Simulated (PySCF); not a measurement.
Gas-phase reaction: AlO + O2 + 3 H = Al(OH)3

Computed with PySCF (xtb for GFN2) and rigid-rotor harmonic-oscillator thermochemistry at 1 bar. † marks an energy on the PBE0/def2-TZVP geometry and frequencies; other levels use their own. 6-31G* has spherical d functions here. Open shells (unrestricted): AlO (multiplicity 2), O2 (multiplicity 3), H (multiplicity 2); the rest are closed-shell singlets. GFN2 has no spin-polarisation term. B3LYP is the form with VWN-RPA correlation. Al(OH)3: computed as isolated molecules; such fragments, hydroxides, amides, oligomers or adducts are transient or little studied in the gas. The harmonic model lacks anharmonicity and excited electronic states, which grow with temperature; levels with a mode under 35 cm⁻¹ are left out.

ΔH° and ΔS° at 298 K: B3LYP/6-31G* -1560 kJ, -463 J/K; B3LYP/def2-TZVP† -1636 kJ, -463 J/K; BLYP/def2-TZVP† -1566 kJ, -463 J/K; GFN2-xTB -2016 kJ, -459 J/K.

**Question.** With the heat capacities included, give log10 K (1 bar) at 600, 1000, 1200, 1400, 2000 K from B3LYP/6-31G*, B3LYP/def2-TZVP†, BLYP/def2-TZVP†, GFN2-xTB.

**Answer.** 
```tsv
T (K)	B3LYP/6-31G*	B3LYP/def2-TZVP†	BLYP/def2-TZVP†	GFN2-xTB
600	111.4	118.1	111.9	151.4
1000	56.9	60.9	57.2	81.0
1200	43.2	46.6	43.5	63.4
1400	33.5	36.3	33.7	50.9
2000	16.0	18.0	16.1	28.3
```
